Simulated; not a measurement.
Unnamed-code run on Ni3Al (P4mm, 4 atoms in the cell): self-consistent single point.

Computed with PBE (plane waves, PAW; the unnamed code).

```
Ni3Al
1.0
    3.58785     0.00000     0.00000
    0.00000     3.58785     0.00000
    0.00000     0.00000     3.58785
Al Ni
1 3
Cartesian
  0.00000   0.00000   0.05000
  0.00000   1.79392   1.79392
  1.79392   0.00000   1.79392
  1.79392   1.79392   0.00000
```
Moments meant for the start (each program seeds them in its own way; μB, in the order of the atoms Al Ni Ni Ni): 0.0 0.5 0.5 0.5.

Reference input (self-consistent single point, DFT, PBE, plane waves, default PAW files): basis.ecutwfc = 30.9 Ry; kpoints.mp_grid.grid = 9 9 9; hamiltonian.xc = pbe; hamiltonian.pseudopotentials = {kind: paw} (the program's default PAW files); magnetization.spin_polarized = true; scf.occupations.method = gaussian; scf.occupations.width = 0.0073 Ry. This run's input differs from it in these lines:

Input for the unnamed code:
```diff
@@ -15,3 +15,3 @@
   mp_grid:
-    grid: [9, 9, 9]
+    grid: [7, 7, 7]
 hamiltonian:
@@ -25,3 +25,3 @@
     method: gaussian
-    width: 0.0073 Ry
+    width: 0.0015 Ry
 output:
```

Output (repeated stretches shortened):

```
SCF iter   1: F=—  HF=-18055.503986 eV  |F-HF|=—  |Δ(HF+E_count)|=         —  Δρ=4.92e-2 (↑4.92e-2 ↓3.39e-2)  dr2=1.53e0  dr2_m=1.09e-1  M=0.903 μB ∫|m|=1.078 μB  β_m=0.30  ethr=2.67e-3  ⟨swp⟩=1.0  Hψ=13898  notcnv=0
Mixer restart at iter 1: flushing history
all-band conjugate gradients solve this SCF's bands
preconditioner: auto → Kerker (q_TF=auto, 2.826 Å⁻¹)
spin=Collinear: Kerker preconditioning applied to the charge; magnetization (m = ρ↑ − ρ↓) channel mixes plain (no charge-response kernel on spin).
   [... lines left out ...]
SCF iter  15: F=—  HF=-18058.374851 eV  |F-HF|=—  |Δ(HF+E_count)|=   3.15e-9  Δρ=3.33e-6 (↑1.79e-6 ↓3.33e-6)  dr2=8.02e-9  dr2_m=2.91e-10  M=0.784 μB ∫|m|=0.976 μB  β_m=0.84  ethr=9.53e-11  ⟨swp⟩=1.7  Hψ=3388  notcnv=0  defer=171
SCF iter  16: F=-18058.374851 eV  HF=-18058.374851 eV  |F-HF|=1.04e-8  |Δ(HF+E_count)|=  9.13e-10  Δρ=3.49e-6 (↑2.06e-6 ↓3.49e-6)  dr2=1.12e-8  dr2_m=2.27e-10  M=0.784 μB ∫|m|=0.976 μB  ethr=1.41e-11  ⟨swp⟩=7.3  Hψ=11329  notcnv=0
SCF 1 converged in 16 iterations: F = -18058.374851 eV  dr2 = 1.12e-8
Magnetization: 0.7837 μB (28.8919 up, 28.1081 down)
Absolute magnetization: 0.9770 μB (∫|ρ↑−ρ↓|, with the PAW one-centre terms)
Spin contamination: 0.0095 ħ² per cell (⟨S²⟩ above its minimum at these occupations)
Per-site moments (μB) at R_I (Å): [(-0.015239696417400765, 1.0320285344250388), (0.289795679607914, 1.0320285344250388), (0.2897956796079137, 1.0320285344250388), (0.2898474762331996, 1.0465096392630637)]
Free energy (F): -18058.374851 eV
Internal energy: -18058.374227 eV  (E = F + TS)
E sigma→0 (E₀):  -18058.374539 eV
Entropy (-TS):   -0.000624 eV (-0.156 meV/atom)
Fermi energy:    15.390353 eV
--- Forces (eV/Å), atoms counted from 1 ---
  atom   1  Al    -0.00000000     0.00000000    -0.35395377
   [... lines left out ...]
  atom   4  Ni     0.00000000     0.00000000    -0.01284814
--- Stress (GPa, compression-positive) ---
       -3.045693       0.000000       0.000000
        0.000000      -3.045693       0.000000
        0.000000       0.000000      -3.047593
  P = ⅓ Tr σ = -3.0463 GPa (-30.463 kbar)
  The stress holds the Pulay correction. Without it, at fixed plane waves, as pw.x and ABINIT print it: P = -3.1019 GPa
```

The run converged in 16 iterations. Against the reference run the free energy rises by 2.1 meV/atom, the pressure moves little (-2.98 to -3.05 GPa), the largest force moves little (0.352 to 0.354 eV/Å) and the size of the net moment hardly changes (0.19 to 0.20 μB/atom).

The starting cell has typed, rounded lattice constants, without a prior relaxation at this level. Its lattice was rescaled by up to half a per cent. One atom was moved a little off its site on purpose. The magnetic order is the one reached from the typed start; others were not searched systematically. With a pressure of about -3 GPa the cell is away from its equilibrium volume at this level. The unnamed code's pressure includes its estimate of the finite-basis (Pulay) stress.
